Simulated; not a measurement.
Input for the program: R-PBE/def2-TZVPPD on CH3NO (SMILES NC=O) with ghost functions, monomers drawn apart or pushed together. Files ending in .json are basis or fitting sets from the Basis Set Exchange.

Input for the program:
```yaml
crystal:
  periodic: [false, false, false]
  atoms:
    - {symbol: N, position_ang: [-0.48467048, -0.63268830, 5.82009407]}
    - {symbol: C, position_ang: [0.47992791, 0.28204876, 6.06660404]}
    - {symbol: O, position_ang: [1.10080485, 0.88471529, 5.21641858]}
    - {symbol: H, position_ang: [-0.72617163, -0.84799110, 4.86316801]}
    - {symbol: H, position_ang: [-0.96318676, -1.09669975, 6.57138574]}
    - {symbol: H, position_ang: [0.65717063, 0.43546773, 7.14653577]}
basis:
  gaussian:
    orbitals: def2-TZVPPD.json
    ghost_atoms:
      - {symbol: As, position_ang: [-0.02392984, -0.11654926, 0.02465880]}
      - {symbol: H, position_ang: [-0.03194475, 1.40128088, 0.02419695]}
      - {symbol: H, position_ang: [-0.13699291, -0.20692804, -1.49649197]}
      - {symbol: H, position_ang: [1.49145075, -0.20073349, 0.00587807]}
hamiltonian:
  xc: {name: PBE}
scf: {lower_state_search: off}
```

It printed:

```
Functional definition: PBE
[...]
these checks for a lower state are left out or cut short: stability, starts, cluster_reference, orbital_swaps, neighbouring_geometries, increment
integrals: 0.18 GiB planned
1269 factors; their error is unknown
mean field: 1.20 GiB planned
mean field evaluation 1: about -4611.1485 eV, gradient 7.0e1 eV
mean field evaluation 2: about -4568.6704 eV, gradient 1.5e2 eV
mean field evaluation 4: about -4619.5620 eV, gradient 1.5e1 eV
mean field evaluation 8: about -4619.9862 eV, gradient 4.3e-2 eV
mean field evaluation 16: about -4619.9767 eV, gradient 1.5e-5 eV
mean field -4619.97670310 eV, -169.7810123061 hartree, gradient 2.2e-6 eV, S^2 0.000000; 0 other end points of the search recorded, 0 dependent functions left out
reference -4619.97674946 eV, -169.7810140101 hartree; 12, 12 occupied and 258, 258 virtual orbitals, 1269 factors
Total energy: -4619.97674946 eV, -169.7810140101 hartree
Checks for a lower state left out: stability, starts, cluster_reference, orbital_swaps, neighbouring_geometries, increment
```

The run converged.

Cost: about 4 core-seconds (a rough figure).
